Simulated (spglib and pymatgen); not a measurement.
```
CELL_PARAMETERS angstrom
     11.98022     0.00000     0.00000
     -5.99011    10.37517     0.00000
      0.00000     0.00000     6.12374
ATOMIC_POSITIONS crystal
  Rb 0.11596 0.88404 0.27117
  Rb 0.88404 0.11596 0.72883
  Rb 0.11596 0.23192 0.27117
  Rb 0.88404 0.76808 0.72883
  Rb 0.76808 0.88404 0.27117
  Rb 0.23192 0.11596 0.72883
  Rb 0.45668 0.54332 0.24940
  Rb 0.54332 0.45668 0.75060
  Rb 0.45668 0.91336 0.24940
  Rb 0.54332 0.08664 0.75060
  Rb 0.08664 0.54332 0.24940
  Rb 0.91336 0.45668 0.75060
  Sn 0.33333 0.66667 0.75116
  Sn 0.66667 0.33333 0.24884
  As 0.79059 0.20941 0.24803
  As 0.20941 0.79059 0.75197
  As 0.79059 0.58118 0.24803
  As 0.20941 0.41882 0.75197
  As 0.41882 0.20941 0.24803
  As 0.58118 0.79059 0.75197
  O  0.00000 0.00000 0.50000
```

### Question
Write the same structure as an XYZ file.

### Answer

```xyz
21
Lattice="11.9802 0.0000 0.0000 -5.9901 10.3752 0.0000 0.0000 0.0000 6.1237" Properties=species:S:1:pos:R:3 pbc="T T T"
Rb    -3.9063     9.1721     1.6606
Rb     9.8964     1.2031     4.4632
Rb     0.0000     2.4062     1.6606
Rb     5.9901     7.9690     4.4632
Rb     3.9063     9.1721     1.6606
Rb     2.0838     1.2031     4.4632
Rb     2.2166     5.6370     1.5273
Rb     3.7735     4.7381     4.5965
Rb     0.0000     9.4763     1.5273
Rb     5.9901     0.8989     4.5965
Rb    -2.2166     5.6370     1.5273
Rb     8.2067     4.7381     4.5965
Sn     0.0000     6.9168     4.5999
Sn     5.9901     3.4584     1.5238
As     8.2171     2.1727     1.5189
As    -2.2269     8.2025     4.6049
As     5.9901     6.0298     1.5189
As     0.0000     4.3453     4.6049
As     3.7632     2.1727     1.5189
As     2.2269     8.2025     4.6049
O      0.0000     0.0000     3.0619
```

The structure is the DFT-relaxed one (GGA, GGA+U or r2SCAN) of Materials Project entry mp-1219774. Worked out with spglib and pymatgen to 0.01 Å.
